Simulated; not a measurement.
Input and output of a self-consistent single point for Mg3ZnO4 (Pm-3m, 8 atoms in the cell) (unnamed code).

Method of the run: HSE06, default PAW files made with PBE (plane waves; the unnamed code).

```
Mg3ZnO4
1.0
    4.29677     0.00000     0.00000
    0.00000     4.29677     0.00000
    0.00000     0.00000     4.29677
Mg Zn O
3 1 4
Direct
  0.00000   0.50000   0.50000
  0.50000   0.00000   0.50000
  0.50000   0.50000   0.00000
  0.00000   0.00000   0.00000
  0.50000   0.00000   0.00000
  0.00000   0.50000   0.00000
  0.00000   0.00000   0.50000
  0.50000   0.50000   0.50000
```

Reference input (self-consistent single point, DFT, HSE06, plane waves, default PAW files made with PBE): basis.ecutwfc = 420 eV; kpoints.mp_grid.grid = 4 4 4; hamiltonian.xc = hse06; hamiltonian.pseudopotentials = {kind: paw} (the program's default PAW files); scf.occupations.method = fermi_dirac; scf.occupations.width = 0.02 eV. This run's input differs from it in these lines:

Input for the unnamed code:
```diff
@@ -16,3 +16,3 @@
 basis:
-  ecutwfc: 420.0
+  ecutwfc: 295.0
 kpoints:
```

Log, with long lists cut:

```
   [... inner SCF lines left out ...]
SCF 1 stopped early in 4 iterations: F = -11366.643367 eV  dr2 = 2.84e-4
Functional: x = pbe(κ = 0.804, μ = 0.2195149727645171) + 0.25 (exact − pbe) at short range (hse, ω = 0.20786987370883472 Å⁻¹), c = pbe(β = 0.06672455060314922); HSE06 as pw.x's `hse` composes it (authors' and Libxc's form: `xc: wpbeh`)
Exchange kernel: α = 0.2500, screened, ω = 0.2079 Å⁻¹, Wigner–Seitz truncation, v(0) = 1040.0802 eV·Å³, q-mesh 4×4×4, nearest image of the exchange supercell L = 17.19 Å, pair-density grid 20×20×20, without the augmentation charges, whose exchange [...]
   [... lines left out ...]
hybrid outer 2: dexx = +1.956e-6 eV, tail = 9.17e-8 eV, Δε = 3.69e-3 eV (about 1.21e-4 eV left of the loop's levels)
Exchange kernel: α = 0.2500, screened, ω = 0.2079 Å⁻¹, Wigner–Seitz truncation, v(0) = 1040.0802 eV·Å³, q-mesh 4×4×4, nearest image of the exchange supercell L = 17.19 Å, pair-density grid 20×20×20, without the augmentation charges, whose exchange [...]
SCF 4 converged in 2 iterations: F = -11367.286377 eV  dr2 = 2.34e-10
hybrid outer 3: dexx = +1.330e-9 eV, tail = 5.55e-10 eV, Δε = 1.65e-4 eV (about 2.04e-5 eV left of the loop's levels), ΔF = 4.73e-29 eV/Å (tail 1.52e-29)
hybrid SCF converged: 3 outer / 14 inner (+4 warm-up), last move |dexx| = 1.33e-9 eV, tail = 5.55e-10 eV
Stability not checked (fock_operator)
Free energy (F): -11367.286377 eV
Frozen-core exchange: fock
Internal energy: -11367.286377 eV  (E = F + TS)
E sigma→0 (E₀):  -11367.286377 eV
Fermi energy:    9.335597 eV
--- Forces (eV/Å), atoms counted from 1 ---
  atom   1  Mg     0.00000000    -0.00000000     0.00000000
   [... zero for the other atoms too ...]
--- Stress (GPa, compression-positive) ---
       -7.248789       0.000000       0.000000
       -0.000000      -7.248789      -0.000000
        0.000000      -0.000000      -7.248789
  P = ⅓ Tr σ = -7.2488 GPa (-72.488 kbar)
  The stress holds the Pulay correction. Without it, at fixed plane waves, as pw.x and ABINIT print it: P = -35.0401 GPa
```

The run converged, with 18 iterations in all over 4 SCF loops. Against the reference run the free energy rises by 265 meV/atom, the pressure goes from -8.13 to -7.25 GPa and the gap on the mesh goes from 3.863 to 3.824 eV.

The starting cell comes from a database of computed structures (which also holds hypothetical and non-ambient phases and stackings), without a prior relaxation at this level. Its lattice was rescaled by a random factor within 2.5 % of one. The unnamed code's pressure includes its estimate of the finite-basis (Pulay) stress. Without the estimate this run gives -35.04 GPa. The cutoff lies below the one recommended for these files.

Cost on one core of a shared machine: roughly 40 s.
